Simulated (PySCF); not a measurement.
Gas-phase reaction: Ga(OH)3 + 2 GaCl + 4 Cl → 3 GaHCl2 + O3

Energies from PySCF, thermal terms from the rigid-rotor harmonic-oscillator model, ideal gas at 1 bar. † marks an energy on the PBE0/def2-TZVP geometry and frequencies; other levels use their own. MP2 freezes the core. 6-31G* has spherical d functions here. Open shells (unrestricted): Cl (multiplicity 2, electronic degeneracy 6); the rest are closed-shell singlets. Spin-orbit splitting is ignored; it lowers the true energy and changes the entropy of Cl. B3LYP is the form with VWN-RPA correlation. Ga: all electrons, no relativistic terms. Ga(OH)3, GaHCl2: computed as isolated molecules; such fragments, hydroxides, amides, oligomers or adducts are transient or little studied in the gas. MP2 isn't extrapolated to the basis-set limit; its ΔH°(298 K) is -295.1 kJ in def2-SVP and -321.0 kJ in def2-TZVPP. The harmonic model lacks anharmonicity and excited electronic states, which grow with temperature; levels with a mode under 35 cm⁻¹ are left out. Strong static correlation: O3.

| level | ΔE electronic, kJ | ΔH°(298 K), kJ | ΔS°(298 K), J/K | ΔG°(1000 K), kJ |
|---|---|---|---|---|
| B3LYP/6-31G* | -199 | -227 | -330 | 110 |
| B3LYP/def2-TZVP† | -177 | -204 | -332 | 135 |
| MP2/def2-TZVPP† | -293 | -321 | -332 | 18 |
| PBE/def2-TZVP† | -343 | -370 | -332 | -31 |
| PBE0/def2-SVP† | -288 | -316 | -332 | 23 |
| PBE0/def2-TZVP | -267 | -295 | -332 | 44 |
| r2SCAN/def2-TZVP† | -320 | -348 | -332 | -9 |
ΔH° is lowest at PBE/def2-TZVP† and highest at B3LYP/def2-TZVP†. No reference value is set beside these.
